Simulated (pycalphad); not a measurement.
All values are pycalphad results on the COST 507 light-alloy database (1999) (1 atm), not direct measurements. The data set is of 1999 and partly superseded. Phase fractions are per mole of atoms.

### Question
Give the equilibrium state of Mg-24.74Cu (wt.%) at 197 °C.

### Answer
HCP_A3, fraction 0.665, with <0.01 Cu wt.%; CUMG2, fraction 0.335, with 56.7 Cu wt.%.

### Question
Give the equilibrium state of Mg-24.74Cu (wt.%) at 497 °C.

### Answer
LIQUID, fraction 0.728, with 32.1 Cu wt.%; HCP_A3, fraction 0.272, with 0.13 Cu wt.%.

Database names, with the compositions (at.%) that they take in these runs: CUMG2: Mg 67 Cu 33. HCP_A3 is hcp.
